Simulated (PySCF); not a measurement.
Gas-phase reaction: 2 H3SiPH2 → PH3 + PH + 2 SiH3

Method: PySCF energies plus ideal-gas RRHO corrections (1 bar). † marks an energy on the PBE0/def2-TZVP geometry and frequencies; other levels use their own. MP2 and CCSD(T) freeze the core. 6-31G* has spherical d functions here. Open shells (unrestricted): PH (multiplicity 3), SiH3 (multiplicity 2); the rest are closed-shell singlets. B3LYP is the form with VWN-RPA correlation. MP2 isn't extrapolated to the basis-set limit. CCSD(T) isn't extrapolated to the basis-set limit.

```json
[
 {"level": "B3LYP/6-31G*", "ΔH°(298 K), kJ": "(withheld)"},
 {"level": "CCSD(T)/def2-SVP†", "ΔH°(298 K), kJ": "(withheld)"},
 {"level": "CCSD(T)/def2-TZVPP†", "ΔH°(298 K), kJ": "547"},
 {"level": "MP2/def2-TZVPP†", "ΔH°(298 K), kJ": "562"},
 {"level": "PBE0/def2-QZVP†", "ΔH°(298 K), kJ": "(withheld)"},
 {"level": "ωB97M-V/def2-TZVP†", "ΔH°(298 K), kJ": "587"}
]
```

Task: Complete the blanks.

Result: 
- B3LYP/6-31G*, ΔH°(298 K), kJ: 523
- CCSD(T)/def2-SVP†, ΔH°(298 K), kJ: 500
- PBE0/def2-QZVP†, ΔH°(298 K), kJ: 556
